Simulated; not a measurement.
# Lattice dynamics of AgS (built on the sites of a database entry of CuO)

Task: relax AgS (built on the sites of a database entry of CuO), then find its harmonic phonons.

Main program and level: unnamed code; DFT PBEsol, scalar-relativistic, plane waves, PAW.

Report form: the programs' logs are mostly left out.

The structure was built from a prototype and need not be the compound's stable phase.

**1. The structure**

It takes space group Fm-3m (No. 225, cubic). The conventional cell has a = 4.819 Å, b = 4.819 Å, c = 4.819 Å, α = 90.00°, β = 90.00°, γ = 90.00°. Nearest to Ag lie 6 S at 2.41 Å. S has 6 Ag at 2.41 Å nearest. Farther neighbours and most contacts between anions are not listed.

**2. Coarse relaxation**

A rough relaxation comes first, because large forces or stress need no tight tolerances yet.

File input.yaml:

```yaml
crystal:
  lattice:
    - [0.0, 2.40937, 2.40937]
    - [2.40937, 0.0, 2.40937]
    - [2.40937, 2.40937, 0.0]
  atoms:
    - { symbol: Ag, position: [0.0, 0.0, 0.0] }
    - { symbol: S, position: [0.5, 0.5, 0.5] }
kpoints:
  mp_grid: { grid: [8, 8, 8] }
hamiltonian:
  xc: pbesol
scf:
  occupations: { method: gaussian, width: 0.1 }
output:
  forces: true
  stress: true
  eigenvalues: true
relax:
  adjacent_minimum: "off"
  f_tol: 0.05
  max_steps: 80
  cell: { stress_tol: 0.5 }
```

Command:

```console
dft run input.yaml --threads 4 --pin off --max-ram 7168MiB --backend cpu --events-out ev --progress --plain --runs-dir out
```

The job ended after 1.8 s (4 threads of Arm Neoverse V1, shared host; peak memory 0.3 GiB; 5.6 s of CPU time).

This run has no spin polarisation although its electron count is odd.

Relaxation path:

```csv
step,energy less that of the first step (eV),largest force component (eV/Å),pressure (GPa),volume (Å³)
1,0.0000,0.0000,38.14,27.97
2,-0.5817,0.0000,8.99,32.27
3,-0.6378,0.0000,2.59,33.87
4,-0.6438,0.0000,-0.18,34.72
5*,-0.6461,0.0000,-0.04,34.72
```

Relaxation steps marked * repeat the geometry before them on a plane-wave basis chosen anew for their cell, so energy and pressure can jump there.

The run keeps the 48 symmetry operations that it works with, so distortions that break them were not tested.

```csv
"conventional cell, symmetrised",before,after,change
a (Å),4.819,5.178,+7.5 %
b (Å),4.819,5.178,+7.5 %
c (Å),4.819,5.178,+7.5 %
volume (Å³/atom),13.99,17.36,+24.1 %
```

Final coordinates:

```cif
data_structure
_symmetry_space_group_name_H-M 'P 1'
_symmetry_Int_Tables_number 1
_cell_length_a 3.6617
_cell_length_b 3.6617
_cell_length_c 3.6617
_cell_angle_alpha 60.000
_cell_angle_beta 60.000
_cell_angle_gamma 60.000
_cell_volume 34.72
loop_
_atom_site_label
_atom_site_type_symbol
_atom_site_fract_x
_atom_site_fract_y
_atom_site_fract_z
_atom_site_occupancy
Ag1 Ag 0.00000 0.00000 0.00000 1
S2 S 0.50000 0.50000 0.50000 1
```

Numbers from this step:

* pressure: -0.04036 GPa
* volume per atom: 17.36 Å³
* gap on the k-mesh: 0 eV

In this step the volume went from 13.99 to 17.36 Å³/atom.

**3. Bringing the structure to rest**

The cell and atoms are relaxed, since residual forces and stress would shift the frequencies.

input.yaml, the sections that differ from step 2:

```yaml
crystal:
  lattice:
    - [0.0, 2.5891976805, 2.5891976805]
    - [2.5891976805, 0.0, 2.5891976805]
    - [2.5891976805, 2.5891976805, 0.0]
  atoms:
    - { symbol: Ag, position: [0.0, 0.0, 0.0] }
    - { symbol: S, position: [0.5, 0.5, 0.5] }
kpoints:
  mp_grid: { grid: [12, 12, 12] }
relax:
  adjacent_minimum: "off"
  f_tol: 0.005
  max_steps: 80
  cell: { stress_tol: 0.05 }
# hamiltonian, scf, output: as in step 2
```

The job ended after 2 s (4 threads; peak memory 0.35 GiB).

Little changed from the start: no atom moved by 0.005 Å and no cell edge by 0.1 %.

This step gave:

```yaml
pressure: -0.008012 GPa
volume_per_atom: 17.38 Å³
```

In this step the volume went from 17.36 to 17.38 Å³/atom.

**4. Tight relaxation**

Phonons need a cell at rest on their own settings, so the relaxation is repeated with tight tolerances on forces and stress on the k mesh and occupations of the first response run.

File input.yaml:

```yaml
crystal:
  lattice:
    - [0.0, 2.5902898605, 2.5902898605]
    - [2.5902898605, 0.0, 2.5902898605]
    - [2.5902898605, 2.5902898605, 0.0]
  atoms:
    - { symbol: Ag, position: [0.0, 0.0, 0.0] }
    - { symbol: S, position: [0.5, 0.5, 0.5] }
kpoints:
  mp_grid: { grid: [12, 12, 12] }
hamiltonian:
  xc: pbesol
scf:
  occupations: { method: methfessel_paxton, width: 0.15 }
output:
  forces: true
  stress: true
  eigenvalues: true
  write_density: true
  write_potential: true
  elf: true
  volumetric_format: npy
relax:
  adjacent_minimum: "off"
  f_tol: 0.001
  max_steps: 60
  cell: { stress_tol: 0.01 }
```

Run time: 2.2 s. Hardware: 4 threads; peak memory 0.35 GiB; 7.4 s of CPU time.

Little changed from the start: no atom moved by 0.005 Å and no cell edge by 0.1 %.

This step gave:

```yaml
pressure: 0.002011 GPa
```

ELF in the ac plane of the conventional cell at fractional y = 0.000, with atoms of Ag and S within 0.2 Å of it. It is the smooth field of the valence electrons, not physical close to the nuclei.

Values, 14 rows by 14 columns, each cell a mean:
```
0.72 0.57 0.32 0.26 0.67 0.79 0.43 0.30 0.69 0.79 0.41 0.24 0.47 0.68
0.49 0.40 0.23 0.21 0.54 0.78 0.79 0.78 0.81 0.69 0.31 0.18 0.33 0.47
0.25 0.21 0.15 0.13 0.30 0.54 0.67 0.69 0.61 0.41 0.17 0.13 0.18 0.24
0.43 0.37 0.24 0.12 0.13 0.21 0.26 0.26 0.23 0.16 0.10 0.17 0.31 0.41
0.80 0.75 0.56 0.24 0.15 0.23 0.32 0.34 0.28 0.18 0.16 0.41 0.69 0.79
0.60 0.77 0.75 0.37 0.21 0.40 0.57 0.60 0.49 0.28 0.23 0.61 0.81 0.69
0.13 0.60 0.80 0.43 0.25 0.49 0.72 0.79 0.60 0.34 0.26 0.69 0.78 0.30
0.30 0.69 0.79 0.41 0.24 0.47 0.68 0.72 0.57 0.32 0.26 0.67 0.79 0.43
0.78 0.81 0.69 0.31 0.18 0.33 0.47 0.49 0.40 0.23 0.21 0.54 0.78 0.79
0.69 0.61 0.41 0.17 0.13 0.18 0.24 0.25 0.21 0.15 0.13 0.30 0.54 0.67
0.26 0.23 0.16 0.10 0.17 0.31 0.41 0.43 0.37 0.24 0.12 0.13 0.21 0.26
0.34 0.28 0.18 0.16 0.41 0.69 0.79 0.80 0.75 0.56 0.24 0.15 0.23 0.32
0.60 0.49 0.28 0.23 0.61 0.81 0.69 0.60 0.77 0.75 0.37 0.21 0.40 0.57
0.79 0.60 0.34 0.26 0.69 0.78 0.30 0.13 0.60 0.80 0.43 0.25 0.49 0.72
```
Columns run along a (5.2 Å), rows up along c (5.2 Å), edges of the conventional cell, whose origin can differ from the input's. Atoms in or near the plane, at fractional coordinates: Ag at (0.00, 0.00), Ag at (0.50, 0.50), S at (0.50, 0.00), S at (0.00, 0.50).

Electrostatic potential energy in the ac plane of the conventional cell at fractional y = 0.000, with atoms of Ag and S within 0.2 Å of it. With pseudopotentials it is smooth inside the atoms' cores, unlike the true potential.

Ten even steps from '0' (-29 eV) to '9' (15 eV), each cell a mean:
```
01588311169730
24799632489853
78999987899987
89999988999999
57999755689986
02798411369841
20587200158721
11697300158831
24898532479963
78999877899998
89999998999998
56899865799975
13698410279841
01587212058720
```
Columns run along a (5.2 Å; values clipped at the 3rd and 97th percentile), rows up along c (5.2 Å), edges of the conventional cell, whose origin can differ from the input's. Atoms in or near the plane, at fractional coordinates: Ag at (0.00, 0.00), Ag at (0.50, 0.50), S at (0.50, 0.00), S at (0.00, 0.50).

Valence density in the ac plane of the conventional cell at fractional y = 0.000, with atoms of Ag and S within 0.2 Å of it. It is the smooth field of the valence electrons, not physical close to the nuclei.

Ten steps, logarithmic in the rise over the least value, from '_' (0 e/Å³) to '@' (18 e/Å³), each cell a mean:
```
@@%%==..::----------..--**@@
##++::....--------::....==**
--::..____..::::::..____..--
::..______....::..______....
--::..__..::==++--..__..::--
----::..::++%%%%**--..::----
..----::--##@@@@%%++::::----
------..--**@@@@%%==..::----
----::....==**##++::....----
::::..____..----::..____..::
::..______....::..______....
++--..__..::----::..__..::==
%%**--..::--------::..::++%%
@@%%++::::----..----::--##@@
```
Columns run along a (5.2 Å), rows up along c (5.2 Å), edges of the conventional cell, whose origin can differ from the input's. Atoms in or near the plane, at fractional coordinates: Ag at (0.00, 0.00), Ag at (0.50, 0.50), S at (0.50, 0.00), S at (0.00, 0.50).

The forces vanish by symmetry and the pressure is 0.002 GPa, within the tolerances set. The cell now holds 17.38 Å³/atom.

**5. Zone-centre response**

The zone centre comes first: it holds the modes that light can see, as far as symmetry allows. No field response is asked, since the mesh shows no gap.

input.yaml, the sections that differ from step 4:

```yaml
crystal:
  lattice:
    - [0.0, 2.5901033185, 2.5901033185]
    - [2.5901033185, 0.0, 2.5901033185]
    - [2.5901033185, 2.5901033185, 0.0]
  atoms:
    - { symbol: Ag, position: [0.0, 0.0, 0.0] }
    - { symbol: S, position: [0.5, 0.5, 0.5] }
output:
  eigenvalues: true
phonons:
  method: dfpt
# kpoints, hamiltonian, scf: as in step 4
# relax: removed
```

Wall time 7.8 s (4 threads); peak memory 0.55 GiB; 27 s of CPU time.

Numbers from this step:

| Property | Result |
| --- | --- |
| sum-rule residual before enforcement | 4.52e-5 eV/Å² |
| point group | m-3m |
| highest optical mode at the zone centre (no LO-TO term) | 237.5 cm⁻¹ |
| lowest optical zone-centre mode | 237.5 cm⁻¹ |

Patterns of degenerate modes are one choice out of their space. The modes at Γ (shares of kinetic energy by element, %):

```csv
mode,frequency (cm⁻¹),symmetry,Ag %,S %
1,0.0,acoustic,77,23
2,0.0,acoustic,77,23
3,0.0,acoustic,77,23
4,237.5,T1u,23,77
5,237.5,T1u,23,77
6,237.5,T1u,23,77
```

Displacements in mode 5 (237.5 cm⁻¹), the largest set to 1:
```
Ag1 -0.30  0.00  0.00
S2   1.00  0.00  0.00
```

Before it was imposed, the acoustic sum rule was missed by 4.5e-5 eV/Å². Small misses are needed for a sound result but don't prove that mesh and cutoff are converged. The lowest optical mode is real, 238 cm⁻¹.

**6. Response at finite wavevector**

Stability and thermal properties need the whole zone. Linear response on a 4×4×4 q mesh gives force constants as far as a supercell of that size would.

input.yaml: that of step 5 with these lines changed.

```diff
@@ -18 +18,8 @@
   method: dfpt
+  qmesh: [4, 4, 4]
+  temperatures: { t_max: 1000, t_step: 50 }
+  qpath:
+    path:
+      - [[0.0, 0.0, 0.0], [0.5, 0.0, 0.5], [0.625, 0.25, 0.625]]
+      - [[0.375, 0.375, 0.75], [0.0, 0.0, 0.0], [0.5, 0.5, 0.5], [0.5, 0.25, 0.75], [0.5, 0.0, 0.5]]
+    npoints: 10
```

Elapsed: 3.8 min, on 4 threads; peak memory 2.3 GiB.

This step gave:

| Property | Result |
| --- | --- |
| sum-rule residual before enforcement | 4.32e-5 eV/Å² |
| lowest frequency on the path | -122.5 cm⁻¹ |
| highest frequency on the path or at a solved wavevector | 269.2 cm⁻¹ |
| lowest mode on the q mesh (acoustic modes at Γ apart) | -126.0 cm⁻¹ |

Frequencies (cm⁻¹) solved at each irreducible wavevector; negative means imaginary. Frequencies by wavevector, by row:

```csv
q in reciprocal lattice units,star,mode 1,mode 2,mode 3,mode 4,mode 5,mode 6
0 0 0,1,0,0,0,237.5,237.5,237.5
0 0 0.25,8,58.8,58.8,106.3,181.7,181.7,217.1
0 0 -0.5,4,-103.1,-103.1,114.8,114.8,146.3,228.9
0 0.25 0.25,6,40.7,40.7,74.6,129.8,235.6,235.6
0 0.25 -0.5,24,76.1,100.6,108.1,198.7,201.5,246
0 0.25 -0.25,12,-126,66.2,117.8,135.4,173.4,234.2
0 -0.5 -0.5,3,54.6,54.6,91.8,252,252,264.8
0.25 -0.5 -0.25,6,62,76.5,76.5,122.7,247,247
```

Interpolated from a 4×4×4 q mesh. The phonon branches at the labelled points (cm⁻¹):

```csv
point,branch 1,branch 2,branch 3,branch 4,branch 5,branch 6
Γ,0,0,0,238,238,238
halfway,41,41,75,130,236,236
X,55,55,92,252,252,265
halfway,61,69,94,240,240,268
U,61,94,98,199,213,267
jump to K,61,94,98,199,213,267
halfway,-82,48,120,122,179,233
Γ,0,0,0,238,238,238
halfway,59,59,106,182,182,217
L,-103,-103,115,115,146,229
halfway,48,93,119,131,195,239
W,62,76,76,123,247,247
halfway,62,75,93,201,251,265
X,55,55,92,252,252,265
```

Tetrahedra on a 24×24×24 mesh, mean over bins of 5 cm-1. Interpolated from a 4×4×4 q mesh. Phonon density of states against wavenumber; read off at these points:

```csv
wavenumber (cm⁻¹),phonon density of states (1/cm⁻¹/cell)
-128,0
-118,0.001
-108,0.00162
-98,0.00323
-82,0.0038
-72,0.00363
-62,0.00339
-52,0.00269
-42,0.00237
-32,0.00215
-22,0.00207
-12,0.00211
2,0.00229
12,0.00268
22,0.0039
32,0.0110
42,0.0158
52,0.0179
62,0.0409
68,0.0425
78,0.0228
88,0.0303
98,0.0356
102,0.0394
108,0.0277
118,0.0337
128,0.0237
132,0.0373
138,0.0343
152,0.0114
162,0.00955
172,0.0113
182,0.0146
192,0.0141
202,0.0141
212,0.0140
222,0.0264
232,0.0488
238,0.0473
248,0.0387
258,0.0112
268,0.00508
```

The partial phonon density of states has structure finer than the step of the table below, so its rows give means over 10 cm⁻¹, whole bins alone (the curve runs from -134 to 287 cm⁻¹). Peaks (cm⁻¹: height): Ag 64.9: 0.0315, 101.9: 0.0295, 115.1: 0.0293, 136.3: 0.0335, 234.1: 0.00707; S -80.6: 0.00602, 62.2: 0.0130, 175.9: 0.0157, 197.1: 0.0146, 234.1: 0.0421.

Phonopy on the run's constants, 19x19x19 mesh, Gaussian sigma 3.0 cm-1. Interpolated from a 4×4×4 q mesh. The partial phonon density of states by wavenumber; means over each step; values in 1/cm⁻¹/cell:

```csv
wavenumber (cm⁻¹),Ag,S
-120,1.1e-5,6.9e-4
-110,3.5e-5,0.00197
-100,7.0e-5,0.00317
-90,1.0e-4,0.00326
-80,2.0e-4,0.00459
-70,1.9e-4,0.00286
-60,3.9e-4,0.00339
-50,4.5e-4,0.00274
-40,2.4e-4,0.00142
-30,5.0e-4,0.00278
-20,3.7e-4,0.00211
-10,2.0e-4,8.8e-4
0,8.2e-5,4.1e-4
10,4.2e-4,9.5e-4
20,0.00153,0.00223
30,0.00463,0.00301
40,0.00896,0.00520
50,0.0114,0.00620
60,0.0234,0.0108
70,0.0279,0.00950
80,0.0198,0.00712
90,0.0250,0.00791
100,0.0289,0.00785
110,0.0255,0.00521
120,0.0229,0.00319
130,0.0263,0.00294
140,0.0228,0.00405
150,0.00936,0.00527
160,0.00334,0.00442
170,0.00337,0.00793
180,0.00346,0.0122
190,0.00210,0.00956
200,0.00315,0.0127
210,0.00224,0.0105
220,0.00364,0.0204
230,0.00559,0.0346
240,0.00580,0.0356
250,0.00411,0.0270
260,0.00132,0.0102
270,3.4e-4,0.00289
280,2.1e-6,2.6e-5
```

Second derivatives of the energy by pair, one row for each kind of neighbour of each atom listed. Each entry sums the pair over the periodic images of the supercell that the q mesh stands for, and in a polar crystal it holds the long-range dipole part too. Force constants by pair, by row:

```csv
atom,neighbour,distance (Å),third of the trace (eV/Å²),along the pair's line (eV/Å²)
Ag1,itself,0,5.798,–
Ag1,S,2.59,-0.6975,-2.113
Ag1,Ag,3.663,-0.043,-0.3012
Ag1,S,4.486,0.013,0.0795
Ag1,Ag,5.18,-0.0727,-0.275
Ag1,S,5.792,-0.0414,-0.0939
Ag1,Ag,6.344,-0.0012,2.00e-4
Ag1,Ag,7.326,0.0322,0.0367
S2,itself,0,3.933,–
S2,Ag,2.59,-0.6975,-2.113
S2,S,3.663,-0.1229,-0.7143
S2,Ag,4.486,0.013,0.0795
S2,S,5.18,0.4171,1.238
S2,Ag,5.792,-0.0414,-0.0939
S2,S,6.344,-0.0062,-0.0254
S2,S,7.326,0.063,0.1394
```

Symmetry leaves 8 wavevectors to solve. The lowest mode among them, the acoustic zeros apart, lies at q = (0, 0.25, -0.25) and is imaginary, 126.0i cm⁻¹, so the energy falls along it.

**7. Summary of results**

```
space group after relaxation (within 0.01 Å)            : Fm-3m
volume per atom                                         : 17.4 Å³
electronic character                                    : no gap on this mesh
highest optical mode at the zone centre (no LO-TO term) : 238 cm⁻¹
lowest optical zone-centre mode                         : 238 cm⁻¹
lowest mode on the q mesh (acoustic modes at Γ apart)   : -126 cm⁻¹
highest frequency on the path or at a solved wavevector : 269 cm⁻¹
imaginary modes on the 4×4×4 q mesh                     : yes
```

**Reading.** Modes are clearly imaginary (beyond 10i cm⁻¹) at 2 of the 8 irreducible wavevectors, most at q = (0, 0.25, -0.25) (126.0i cm⁻¹), so this structure is not a minimum of the energy. The optical modes at Γ form one degenerate level at 238 cm⁻¹. The highest mode in this list at Γ, 237.5 cm⁻¹, is mostly motion of S (77 % of the kinetic energy). With no gap, or one that is small against the smearing, the frequencies hang on the k mesh and the smearing, most of all near Kohn anomalies. The phonon runs are without spin polarisation, although the cell has an odd electron count. The starting cell was built on a prototype and not taken from a measurement, so the phase need not exist. These are harmonic frequencies at zero temperature: anharmonic shifts, linewidths and thermal expansion are left out.

[Logs are printed without paths, hosts, clocks, repeated set-up lines and the standing remarks that a program may print on its own settings, such as how far it seeks lower states.]

[Hosts, paths, dates, database ids (printed as entryN), source tags and the programs' standing remarks are cut or masked in the printed files.]
